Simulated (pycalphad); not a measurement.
Source of the numbers: pycalphad with the COST 507 light-alloy database (1999); pressure 1 atm. The data set is of 1999 and partly superseded. Phase fractions are per mole of atoms.

Q: Give the equilibrium state of Zn-20.1Cr (at.%) at 450 K.

A: 
```
T = 450.00 K, P = 101325 Pa, N = 1 mol of atoms
G = -18552 J/mol, H = 3314 J/mol, S = 48.59 J/(mol K)  (SER reference)
chemical potentials (J/mol): Zn -20349, Cr -11407
phase             fraction      x(Zn)      x(Cr)
CRZN13              0.8605     0.9286     0.0714
BCC_A2              0.1395   3.39e-05     1.0000
```

Q: Give the equilibrium state of Zn-20.1Cr (at.%) at 1010 K.

A: liquid, fraction 0.817, with 2.3 Cr at.%; bcc, fraction 0.183, with >99.99 Cr at.%.

Database names, with the compositions (at.%) that they take in these runs: CRZN13: Zn 93 Cr 7. BCC_A2 is bcc.
